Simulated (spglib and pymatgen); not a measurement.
Space group I-4 (No. 82); a = 8.7315 Å, b = 8.7315 Å, c = 8.9594 Å, α = 90.00°, β = 90.00°, γ = 90.00°

| atom | site | symmetry | x | y | z |
|---|---|---|---|---|---|
| Na | 8g | 1 | 0.1562 | 0.1973 | 0.1812 |
| Be | 2c | -4.. | 0.0000 | 0.5000 | 0.2500 |
| Al | 2d | -4.. | 0.5000 | 0.0000 | 0.2500 |
| Si | 8g | 1 | 0.0129 | 0.2535 | 0.4955 |
| Cl | 2a | -4.. | 0.0000 | 0.0000 | 0.0000 |
| O | 8g | 1 | 0.1525 | 0.4615 | 0.1495 |
| O | 8g | 1 | 0.1506 | 0.1339 | 0.4421 |
| O | 8g | 1 | 0.4243 | 0.1483 | 0.1379 |

Q: Which lines does a powder of this crystal give with Cu Kα radiation (λ = 1.54184 Å)?

A: Simulated powder pattern, Cu Kα, λ = 1.54184 Å (kinematic, ideal powder, no thermal factors, no anomalous dispersion; the 30 strongest lines at most, above 1 %, up to 2θ = 90°):

```csv
2θ (°),d (Å),I/Imax (%),hkl
14.16,6.253,34,(101)
14.35,6.174,5.0,(110)
19.82,4.480,6.4,(002)
24.55,3.626,33,(112)
24.87,3.580,100,(121)+(211)
31.66,2.826,4.4,(103)
32.34,2.768,4.7,(301)
35.31,2.542,18,(222)
37.93,2.372,11,(213)+(123)
38.29,2.351,6.5,(132)+(312)
38.51,2.338,9.9,(231)+(321)
42.95,2.106,10,(114)
43.41,2.084,14,(303)
43.93,2.061,14,(141)+(411)
44.00,2.058,8.5,(330)
46.27,1.962,5.0,(402)
48.39,1.881,5.1,(323)+(233)
51.03,1.790,3.4,(422)+(242)
53.46,1.714,6.6,(431)+(341)
59.09,1.563,8.8,(404)
61.51,1.507,3.8,(343)+(503)
63.18,1.472,5.4,(424)+(244)
63.78,1.459,4.9,(442)
64.72,1.440,5.3,(235)+(325)
65.51,1.425,4.2,(253)+(523)
65.75,1.420,4.0,(532)+(352)
74.68,1.271,4.0,(444)
78.67,1.216,3.5,(217)+(127)
80.49,1.193,3.4,(363)+(633)
80.72,1.190,3.6,(172)+(552)
```

Coordinates from mp-23151 of the Materials Project (computed, not measured). (spglib and pymatgen; tolerance 0.01 Å.)
